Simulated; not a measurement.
# Band edges and screening of 1T-HfX₂ layers

How do lattice constant, gap, band edges against the vacuum and out-of-plane screening change with the anion?

**Method.** Plane waves with PAW datasets (the program's set soft_2), PBE with D3(BJ) or D4 dispersion as listed, spin-polarised where a moment is listed. Cell and atoms are relaxed, then single points with 18 Å of vacuum and a dipole correction give the bands along the symmetry path and the vacuum levels; the slope of the dipole p over the fields up to 0.1 V/Å along the normal (atoms held, so electronic screening alone; stronger fields, where run, are left out of the fit) is quoted as p/(ε₀AE), the thickness of a perfect conductor with the same dipole.

What came out:

| layer | upper / lower face | dispersion | moment (μB a cell) | a (Å) | gap (eV) | ionisation energy (eV) | affinity (eV) | work function (eV) | vacuum step (eV) | outer atoms apart (Å) | equivalent conductor (Å) |
| --- | --- | --- | --- | --- | --- | --- | --- | --- | --- | --- | --- |
| 1T-HfO2 | O / O | D3 | - | 3.24 | 4.84 | 7.86 | 3.02 | - | 0.00 | 1.95 | 2.95 |
| 1T-HfS2 | S / S | D3 | - | 3.62 | 1.21 | 6.34 | 5.13 | - | 0.00 | 2.91 | 4.71 |
| 1T-HfSSe | S / Se | D3 | - | 3.67 | 0.73 | 5.71 | 4.98 | - | −0.01 | 3.04 | 4.97 |
| 1T-HfSTe | S / Te | D3 | - | 3.76 | none | - | - | 4.72 | +0.12 | 3.22 | 5.38 |
| 1T-HfSeTe | Se / Te | D3 | - | 3.82 | none | - | - | 4.77 | +0.04 | 3.37 | 5.65 |
| 1T-HfTe2 | Te / Te | D3 | - | 3.90 | none | - | - | 4.68 | 0.00 | 3.59 | 6.12 |

**Answer.** The rows are sorted by lattice constant, from 3.24 Å (1T-HfO2) to 3.90 Å (1T-HfTe2). 3 of the 6 layers have a gap over 0.05 eV, from 0.73 eV (1T-HfSSe) to 4.84 eV (1T-HfO2). The equivalent conductor thickness less the distance between the outer atoms runs from +1.0 to +2.5 Å. Ionisation energies on the upper face run from 5.71 eV (1T-HfSSe) to 7.86 eV (1T-HfO2). The work functions of the gapless layers run from 4.68 eV (1T-HfTe2) to 4.77 eV (1T-HfSeTe). 1T-HfSTe carries a dipole and a step between the vacuum levels, 0.12 eV.

What the numbers leave out: PBE gaps usually lie under quasiparticle gaps, and spin-orbit coupling and excitons are left out. The layers are built from prototypes, and no phonons were run to test their stability; OH-capped layers and open-shell layers run without spin are not listed. In the rows with elements from Sb on, spin-orbit coupling can change gaps by tenths of an eV. Edges and work functions are for the upper face; the vacuum step is the upper vacuum level less the lower. The table is a selection: not every member that was run is listed.

Measured cost of this study's runs, whether or not they are used above (PBE-D3(BJ), 3 atoms, cutoff 420 eV), on shared hosts:

| run | formula | k-mesh | hardware | runs | wall time |
| --- | --- | --- | --- | --- | --- |
| cell relaxation | HfO2; HfTe2 | 12×12×1 | 2 threads of Arm Neoverse V1 | 2 | 30 to 72 s each |
| SCF, bands and DOS | HfO2; HfTe2 | 12×12×1 to 18×18×1 | 2 threads of Arm Neoverse V1 | 2 | 14 to 21 s each |
| SCF and bands | HfO2; HfTe2 | 12×12×1 to 18×18×1 | 2 threads of Arm Neoverse V1 | 4 | 15 to 22 s each |
| cell relaxation | HfS2 | 12×12×1 | 2 threads of Intel Xeon Platinum 8488C (Sapphire Rapids) | 1 | 33 s |
| SCF, bands and DOS | HfS2 | 18×18×1 | 2 threads of Intel Xeon Platinum 8488C (Sapphire Rapids) | 1 | 12 s |
| SCF and bands | HfS2 | 18×18×1 | 2 threads of Intel Xeon Platinum 8488C (Sapphire Rapids) | 2 | 12 to 13 s each |
| cell relaxation | HfSeS | 12×12×1 | 2 threads of Intel Xeon Platinum 8375C at 2.90GHz (Ice Lake) | 1 | 62 s |
| SCF, bands and DOS | HfSeS | 18×18×1 | 2 threads of Intel Xeon Platinum 8375C at 2.90GHz (Ice Lake) | 1 | 17 s |
| SCF and bands | HfSeS | 18×18×1 | 2 threads of Intel Xeon Platinum 8375C at 2.90GHz (Ice Lake) | 2 | 17 to 18 s each |
| cell relaxation | HfTeS | 12×12×1 | 2 threads of Arm Neoverse V2 | 1 | 91 s |
| SCF, bands and DOS | HfTeS | 12×12×1 | 2 threads of Arm Neoverse V2 | 1 | 17 s |
| SCF and bands | HfTeS | 12×12×1 | 2 threads of Arm Neoverse V2 | 2 | 17 s each |
| cell relaxation | HfTeSe | 12×12×1 | 2 threads of Intel Xeon Platinum 8559C (Emerald Rapids) | 1 | 59 s |
| SCF, bands and DOS | HfTeSe | 12×12×1 | 2 threads of Intel Xeon Platinum 8559C (Emerald Rapids) | 1 | 9.8 s |
| SCF and bands | HfTeSe | 12×12×1 | 2 threads of Intel Xeon Platinum 8559C (Emerald Rapids) | 2 | 11 s each |
